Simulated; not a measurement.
A user runs the unnamed code on Sr2MgTi2O6 (P1, 11 atoms in the cell) and asks whether the run is sound. The aim is a self-consistent single point with DFT, PBEsol, plane waves, default PAW files made with PBE.

Cell that was meant: a = 5.6671 Å, b = 5.6671 Å, c = 5.9497 Å, α = 117.71°, β = 117.71°, γ = 89.91°.

Part of the input:

Input for the unnamed code:
```yaml
    - { symbol: O, position: [0.77371700, 0.76243700, 0.02058000] }
    - { symbol: O, position: [0.75696300, 0.24491500, 0.00023500] }
    - { symbol: O, position: [0.25043000, 0.75602600, 0.00097300] }
basis:
  ecutrho_ratio: 1
kpoints:
  mp_grid:
    grid: [4, 4, 5]
```

Output (repeated stretches shortened):

```
WARN basis.ecutwfc = 420 eV, the default
WARN basis.ecutrho_ratio = 1 (ecutrho = 420 eV) is below the records' recommended cutoff
   [... lines left out ...]
PAW frozen core: O, regenerated for the run's functional, and the local potential with it
Initial density: superposition of atomic densities (neutral atoms: chi_scale 0, normalization atom), corrected by the library's trained network
Initial wavefunctions: pseudopotential atomic-orbital guess
Eigensolver: davidson
Functional: x = pbesol(κ = 0.804, μ = 0.12345679012345678), c = pbesol(β = 0.046)
SCF iter   1: F=—  HF=-17224.478927 eV  |F-HF|=—  |Δ(HF+E_count)|=         —  Δρ=1.27e-2  dr2=2.44e-1  ethr=1.77e-3  ⟨swp⟩=8.2  Hψ=11192  notcnv=0
all-band conjugate gradients solve this SCF's bands
preconditioner: auto → LDOS
SCF iter   2: F=—  HF=-17224.463269 eV  |F-HF|=—  |Δ(HF+E_count)|=   1.57e-2  Δρ=9.64e-3  dr2=8.57e-2  ethr=2.71e-4  ⟨swp⟩=2.0  Hψ=4516  notcnv=0  defer=124
   [... lines left out ...]
SCF iter   8: F=—  HF=-17224.440506 eV  |F-HF|=—  |Δ(HF+E_count)|=   1.57e-6  Δρ=2.36e-5  dr2=9.57e-7  ethr=5.69e-9  ⟨swp⟩=2.5  Hψ=3771  notcnv=0  defer=124
SCF iter   9: F=—  HF=-17224.440506 eV  |F-HF|=—  |Δ(HF+E_count)|=   1.75e-7  Δρ=1.15e-5  dr2=2.32e-7  ethr=1.06e-9  ⟨swp⟩=2.0  Hψ=3108  notcnv=0  defer=124
SCF iter  10: F=-17224.440506 eV  HF=-17224.440506 eV  |F-HF|=3.82e-8  |Δ(HF+E_count)|=   2.51e-8  Δρ=4.93e-6  dr2=4.86e-8  ethr=1.11e-10  ⟨swp⟩=12.0  Hψ=10711  notcnv=0
SCF 1 converged in 10 iterations: F = -17224.440506 eV  dr2 = 4.86e-8
Free energy (F): -17224.440506 eV
Internal energy: -17224.415001 eV  (E = F + TS)
E sigma→0 (E₀):  -17224.427754 eV
Entropy (-TS):   -0.025506 eV (-2.319 meV/atom)
Fermi energy:    11.956784 eV
--- Forces (eV/Å), atoms counted from 1 ---
  atom   1  Sr     0.06878691     0.33795768    -0.13614831
  atom   2  Sr    -0.20367923    -0.00474252     0.09927431
  atom   3  Mg     0.45231928    -0.95425189    -0.16173373
  atom   4  Ti     1.16701406    -0.64994902     0.13782835
  atom   5  Ti    -0.48726120    -0.00755610     0.08467630
  atom   6  O      0.24647162    -0.18720446     0.30271597
  atom   7  O     -0.12723288     0.13400897    -0.02497441
   [... lines left out ...]
  P = ⅓ Tr σ = -2.5364 GPa (-25.364 kbar)
  The stress holds the Pulay correction, which leaves out the density cutoff's part. Without it, at fixed plane waves, as pw.x and ABINIT print it …
settings of this run that can trade accuracy for cost: basis.ecutrho_ratio < 4. Do not mix this run's numbers with those of runs without the same settings …
```

Question: Is this run sound? If not, what is wrong?

Answer: The run is not sound. The fault is a density cutoff or grid that is too coarse. The charge density holds wave vectors up to twice those of the orbitals (four times the energy cutoff), and augmentation charges need more still. To fix it, restore the density cutoff. The run converged in 10 iterations without an error; against the sound input the free energy falls by 173 meV/atom, the pressure goes from -5.54 to -2.54 GPa and the largest force goes from 1.367 to 1.343 eV/Å. The full log also holds (shortened here): “WARN basis.ecutrho_ratio = 1 (ecutrho = 420 eV) is below the records' recommended cutoff”. At a fixed set of plane waves, without the program's Pulay estimate, the pressure is -3.22 GPa against -6.07 GPa.

The sound input it was made from differs as follows (other fixes are possible):
```diff
-basis:
-  ecutrho_ratio: 1
```

With that input, the run converged in 10 iterations: free energy E − TS (on the zero of these files) -17222.5418 eV; Fermi level (on the code's own zero) 11.85 eV; pressure -5.54 GPa; largest force (vector length) 1.367 eV/Å (DFT, PBEsol, plane waves, default PAW files made with PBE).

On the sound input: the starting cell comes from a database of computed structures (which also holds hypothetical and non-ambient phases and stackings), without a prior relaxation at this level. Its atoms were displaced at random from the sites of space group no. 12. Spin polarisation is off, so a magnetic state, if there is one, cannot be reached. With a pressure of about -6 GPa the cell is away from its equilibrium volume at this level. Forces in this geometry exceed 1 eV/Å. The unnamed code's pressure includes its estimate of the finite-basis (Pulay) stress. Without the estimate this run gives -6.07 GPa.
